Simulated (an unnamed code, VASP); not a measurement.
# Te4MoW (2H-MoTe2 under 2H-WTe2, AA'): VASP beside the unnamed code, part 2 of 2

Wanted: the spread between two codes on one cell, functional and k mesh. The structure shown is the end of the unnamed-code relaxation below.

VASP 6.6.1 and the unnamed code.

So far: The structure; the unnamed code: relaxation, PBE with D3(BJ); VASP: single point, PBE with D3(BJ).

## (3) VASP: single point, PBE with D3(BJ) (continued)

Level of this step: PBE with D3(BJ), no spin polarisation; plane waves and PAW (Te, Mo_sv, W) (VASP).

Numbers of over 12 decimals in the logs are rounded to 6 here.

From OUTCAR (step 3):

```text
ion  position               nearest neighbor table
   1  0.333  0.667  0.400-   5 2.72   5 2.72   5 2.72   2 3.63
   2  0.333  0.667  0.469-   5 2.72   5 2.72   5 2.72   1 3.63
   3  0.000  0.000  0.529-   6 2.73   6 2.73   6 2.73   4 3.65
   4  0.000  0.000  0.598-   6 2.72   6 2.72   6 2.72   3 3.65
   5  0.000  0.000  0.435-   1 2.72   1 2.72   1 2.72   2 2.72   2 2.72   2 2.72
   6  0.333  0.667  0.564-   4 2.72   4 2.72   4 2.72   3 2.73   3 2.73   3 2.73

  LATTYP: Found a hexagonal cell.
 ALAT       =     3.5029461378
 C/A-ratio  =    15.1751503965

 Subroutine GETGRP returns: Found  6 space group operations
 (whereof  6 operations were pure point group operations)

The static configuration has the point symmetry C_3v.

 Found     19 irreducible k-points:

   k-points           NKPTS =     19   k-points in BZ     NKDIM =     19   number of bands    NBANDS=     28

   dimension x,y,z NGX =    28 NGY =   28 NGZ =  400
   dimension x,y,z NGXF=    56 NGYF=   56 NGZF=  800

   ENCUT  =  520.0 eV  38.22 Ry    6.18 a.u.   6.51  6.51 98.84*2*pi/ulx,y,z

   NELECT =      44.0000    total number of electrons

 k-points in reciprocal lattice and weights: Automatic mesh
   0.00000000  0.00000000  0.00000000       0.007
   0.08333333  0.00000000  0.00000000       0.042
   0.16666667  0.00000000  0.00000000       0.042
   0.25000000  0.00000000  0.00000000       0.042
   0.33333333  0.00000000  0.00000000       0.042
   0.41666667  0.00000000  0.00000000       0.042
   0.50000000  0.00000000  0.00000000       0.021
   0.08333333  0.08333333  0.00000000       0.042
   0.16666667  0.08333333  0.00000000       0.083
[...]
0.33333333  0.25000000  0.00000000       0.083
   0.33333333  0.33333333  0.00000000       0.014

 dipolmoment           0.000000      0.000000     -0.003039 electrons x Angstroem

 average (electrostatic) potential at core
       1 -95.6982       2 -95.7243       3 -95.6918       4 -95.6680       5 -82.9465
       6 -47.0040

 E-fermi :  -0.9234

 k-point     1 :       0.0000    0.0000    0.0000
  band No.  band energies     occupation
    ...
     18      -2.3759      2.00000
     19      -2.2448      2.00000
     20      -2.2448      2.00000
     21      -2.2332      2.00000
     22      -1.3661      1.99971
     23       1.6016      0.00000
     24       1.6016      0.00000
     25       1.7756      0.00000
     26       1.7756      0.00000
     27       1.9108      0.00000
    ...

 k-point     2 :       0.0833    0.0000    0.0000
  band No.  band energies     occupation
    ...
     18      -2.3944      2.00000
     19      -2.3717      2.00000
     20      -2.2499      2.00000
     21      -2.1773      2.00000
     22      -1.4176      1.99990
     23       1.2186      0.00000
     24       1.3511      0.00000
     25       1.4419      0.00000
     26       1.5204      0.00000
     27       1.5684      0.00000
    ...

 k-point     3 :       0.1667    0.0000    0.0000
  band No.  band energies     occupation
    ...
     18      -2.7504      2.00000
     19      -2.5904      2.00000
     20      -2.3073      2.00000
     21      -2.2192      2.00000
     22      -1.7655      2.00000
     23       0.4849      0.00000
     24       0.6629      0.00000
     25       0.8046      0.00000
     26       1.0824      0.00000
     27       1.1219      0.00000
    ...

 Edisp (eV)   -2.81987

  Total      -0.24586    -0.24586    -0.23335     0.00000     0.00000    -0.00000
  in kB      -0.69731    -0.69731    -0.66183     0.00000     0.00000    -0.00000
  external pressure =       -0.69 kB  Pullay stress =        0.00 kB

  energy-cutoff  :      520.00
  volume of cell :      564.89
      direct lattice vectors                 reciprocal lattice vectors
     3.502946138  0.000000000  0.000000000     0.285473987  0.164818483  0.000000000
    -1.751473069  3.033640343  0.000000000     0.000000000  0.329636966  0.000000000
     0.000000000  0.000000000 53.157734472     0.000000000  0.000000000  0.018811938

 POSITION                                       TOTAL-FORCE (eV/Angst)
 -----------------------------------------------------------------------------------
     -0.00000      2.02243     21.28232         0.000000     -0.000000     -0.012368
     -0.00000      2.02243     24.91419         0.000000      0.000000      0.014949
      0.00000      0.00000     28.12854        -0.000000     -0.000000      0.068049
      0.00000      0.00000     31.78053        -0.000000      0.000000     -0.070187
      0.00000      0.00000     23.09771         0.000000     -0.000000     -0.000974
     -0.00000      2.02243     29.95562        -0.000000     -0.000000      0.000531
 -----------------------------------------------------------------------------------
    total drift:                                0.000000      0.000000     -0.000590

  FREE ENERGIE OF THE ION-ELECTRON SYSTEM (eV)
  ---------------------------------------------------
  free  energy   TOTEN  =       -40.2464717105 eV

  energy  without entropy=      -40.2464614842  energy(sigma->0) =      -40.24646660

 vacuum level on the upper side and lower side of the slab         3.246         3.298

 total charge
# of ion       s       p       d       tot
------------------------------------------
    1        1.384   1.983   0.062   3.429
    2        1.387   1.977   0.066   3.430
    3        1.384   1.990   0.071   3.446
    4        1.381   1.998   0.067   3.446
    5        2.254   6.147   3.989  12.390
    6        0.512   0.523   4.154   5.189
--------------------------------------------------
tot          8.301  14.618   8.410  31.329

[... 3 further parts left out ...]
```

This run has no spin polarisation, so a moment on Mo and W, if there is one, isn't seen.

## (4) Differences

Known differences besides the potentials themselves: the unnamed code cuts the interaction across the vacuum, VASP repeats the sheet with a dipole correction (LDIPOL); the data sets hold 92 valence electrons in the unnamed code (on its default PAW (the set named soft_2) files) and 44 in VASP; the cutoff is 420 eV in the unnamed code and 520 eV in VASP. Total energies have different zeros and are not compared.

Compared:

| quantity | unnamed code | VASP | difference |
| --- | --- | --- | --- |
| gap on the k mesh (eV) | 0.956 | 0.950 | +0.006 |

Forces (eV/Å; atoms numbered as in POSCAR):

```
atom       unnamed x, y, z          VASP x, y, z
 Te1   0.000, 0.000, 0.000  0.000, 0.000, -0.012
 Te2  0.000, 0.000, -0.001   0.000, 0.000, 0.015
 Te3   0.000, 0.000, 0.000   0.000, 0.000, 0.068
 Te4   0.000, 0.000, 0.001  0.000, 0.000, -0.070
 Mo5  0.000, 0.000, -0.001  0.000, 0.000, -0.001
  W6   0.000, 0.000, 0.000   0.000, 0.000, 0.001
```

The forces differ by 24 meV/Å r.m.s., where the r.m.s. force is 0.000 eV/Å in the unnamed code and 0.023 eV/Å in VASP: the atoms lie near their places of rest in the unnamed code, so a percentage would say little (all taken over all components). A gap on the mesh is an upper bound, since the band edges may lie between its points; neither run holds spin-orbit coupling, which can move the band edges of a compound of W. Where the cell holds vacuum, a pressure given here is an average over it and none of the material.

## (5) What came out

| Quantity | Value |
| --- | --- |
| r.m.s. force difference (single point, PBE with D3(BJ)) | 24 meV/Å |

The r.m.s. force difference is 24 meV/Å (single point, PBE with D3(BJ)), beyond the 12 meV/Å picked in this series as the mark of a large difference. The data sets hold unlike numbers of valence electrons (92 in the unnamed code and 44 in VASP), so part of the differences may come from the potentials. What causes the difference of the single point, PBE with D3(BJ) pair stays open here. How closely two codes agree says nothing of how well the functional describes the real material.

[Lines on the potential files, build, host, timing and source positions are cut from VASP's logs without a mark.]

[Logs are printed without paths, hosts, clocks, repeated set-up lines and the standing remarks that a program may print on its own settings, such as how far it seeks lower states.]

[Hosts, paths, dates, database ids (printed as entryN), source tags and the programs' standing remarks are cut or masked in the printed files.]

[VASP runs that did not converge can be left out without a line of their own.]
